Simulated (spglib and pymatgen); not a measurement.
```cif
data_Mo18Se24Sn3
_chemical_formula_sum 'Sn3 Mo18 Se24'
_space_group_name_H-M_alt 'R-3 :H'
_space_group_IT_number 148
_space_group_name_Hall '-R 3'
_cell_length_a 9.66225
_cell_length_b 9.66225
_cell_length_c 11.98511
_cell_angle_alpha 90.000
_cell_angle_beta 90.000
_cell_angle_gamma 120.000
loop_
_atom_site_label
_atom_site_type_symbol
_atom_site_symmetry_multiplicity
_atom_site_Wyckoff_symbol
_atom_site_fract_x
_atom_site_fract_y
_atom_site_fract_z
_atom_site_occupancy
Sn1 Sn 3 a 0.00000 0.00000 0.00000 1
Mo1 Mo 18 f 0.01561 0.16829 0.40646 1
Se1 Se 6 c 0.00000 0.00000 0.24008 1
Se2 Se 18 f 0.00199 0.37367 0.25073 1
```

Question: Can this crystal be polar, piezoelectric or chiral, and how many independent tensor components has it?

Answer: 
* **Point group**: -3
* **Centre of inversion**: yes
* **Chiral (Sohncke) group**: no
* **Spontaneous polarisation**: forbidden
* **Dielectric tensor**: 2 independent; non-zero ε11, ε22, ε33
* **Piezoelectric tensor**: all zero
* **Elastic tensor**: 7 independent; non-zero C11, C12, C13, C14, C15, C22, C23, C24, C25, C33, C44, C46, C55, C56, C66

(Cartesian frame: a along x, b in the xy plane; Voigt indices.)

Structure: Materials Project mp-1104129, relaxed with DFT. Worked out with spglib and pymatgen to 0.01 Å.
